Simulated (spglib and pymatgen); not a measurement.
Film: CaIn2Ni, Cmcm (No. 63), a = 4.3168 Å, b = 10.5026 Å, c = 7.5479 Å, α = β = γ = 90.00°.

Substrate: Cu, Fm-3m (No. 225), a = b = c = 3.5774 Å, α = β = γ = 90.00°; face (001).

### Question
Find a small coincidence cell for low-index faces of CaIn2Ni on Cu (001), and its misfit.

### Answer
One answer among several that fit: lattice matching after Zur and McGill, cells up to 250 Å², about 3 % in length and 1 % in angle, strain as put on the film; geometry alone, chemistry at the interface ignored.

```tsv
film face	film meshes	substrate meshes	area (Å²)	side 1 (Å)	side 2 (Å)	angle (°)	strain 1 (%)	strain 2 (%)
(100)	none	–	–	–	–	–	–	–
(010)	3	15	96.0	7.59	12.65	90.0	+0.5	-2.3
(001)	7	25	160.0	5.66	28.28	90.0	-0.4	+1.2
(110)	3	20	128.0	5.66	22.63	90.0	-0.4	-0.1
```

Cu: Structure: Materials Project mp-30, relaxed with DFT.

Structure: Materials Project mp-1080611, relaxed with DFT. (spglib and pymatgen; tolerance 0.01 Å.)
